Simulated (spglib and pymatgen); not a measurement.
# Sr₃TbRhO₆: a form to analyse

A powder of Sr₃TbRhO₆ is trigonal.

Simulated powder pattern, Cu Kα, λ = 1.54184 Å (kinematic, ideal powder, no thermal factors, no anomalous dispersion; the 18 strongest lines at most, above 1 %, up to 2θ = 90°):

| 2θ (°) | I/Imax (%) |
|---|---|
| 18.11 | 45 |
| 26.22 | 9.7 |
| 29.82 | 42 |
| 31.64 | 100 |
| 33.26 | 12 |
| 38.13 | 33 |
| 39.10 | 12 |
| 42.52 | 39 |
| 44.03 | 25 |
| 49.22 | 9.2 |
| 49.50 | 8.5 |
| 50.36 | 11 |
| 56.35 | 15 |
| 57.39 | 28 |
| 58.67 | 12 |
| 63.91 | 10 |
| 66.08 | 12 |
| 87.51 | 14 |

### Question
Assign Miller indices and find the cell.

### Answer
Centring R, a = b = 9.796 Å, c = 11.363 Å, α = β = 90.00°, γ = 120.00°. Lines: 18.11° (1 1 -2 0), 26.22° (2 0 -2 2), 29.82° (1 1 -2 3), 31.64° (3 0 -3 0), 33.26° (1 0 -1 4), 38.13° (0 2 -2 4), 39.10° (1 3 -4 1), 42.52° (2 1 -3 4), 44.03° (2 2 -4 3), 49.22° (4 1 -5 0), 49.50° (2 3 -5 2), 50.36° (1 3 -4 4), 56.35° (3 3 -6 0), 57.39° (3 2 -5 4), 58.67° (3 0 -3 6)+(0 3 -3 6), 63.91° (0 5 -5 4), 66.08° (6 0 -6 0), 87.51° (3 5 -8 4)+(7 0 -7 4). The structure behind the pattern has space group R-3c, hexagonal axes (No. 167); the lines alone need not fix it.

The structure is the DFT-relaxed one (GGA, GGA+U or r2SCAN) of Materials Project entry mp-18705. By spglib and pymatgen, symprec 0.01 Å.
